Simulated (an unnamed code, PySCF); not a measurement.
Two conformers of C2H6O2 (SMILES OCCO), B3LYP-D3(BJ)/def2-TZVP minima.
Conformer 1 (charge 0, multiplicity 1):
```csv
atom,x (Å),y (Å),z (Å)
O,1.6590,-0.4924,0.1317
C,0.7368,0.5840,0.1295
C,-0.6245,0.1534,-0.3699
O,-1.0979,-0.8471,0.5351
H,1.2323,-1.2199,0.6012
H,0.6318,1.0129,1.1345
H,1.1449,1.3529,-0.5282
H,-0.5311,-0.2541,-1.3823
H,-1.3040,1.0142,-0.3940
H,-1.8474,-1.3039,0.1424
```
Conformer 2 (charge 0, multiplicity 1, Z-matrix in Å and degrees):
```
C
H 1 1.0942
H 1 1.0990 2 107.21
O 1 1.4182 2 105.63 3 118.95
H 4 0.9637 1 108.90 2 163.03
C 1 1.5183 2 110.03 3 -117.58
H 6 1.0942 1 110.04 2 175.91
H 6 1.0990 7 107.21 1 117.57
O 6 1.4182 7 105.64 8 118.94
H 9 0.9637 6 108.90 7 162.77
```

No zero-point or thermal terms.

Cores are frozen in the correlated methods. Rows in 3-21G, 6-31G* carry no dispersion term and start afresh at each structure (6-31G* with six Cartesian d functions).

Codes used: unnamed code (Gaussian basis) for Hartree–Fock, density functionals and correlated methods; PySCF for 3-21G rows, 6-31G* rows.

**Question.** Estimate the electronic energy of conformer 2 less that of conformer 1 that B3LYP/3-21G returns for this input.

**Answer.** 17 kJ/mol

The unnamed code is a program for electronic structure.
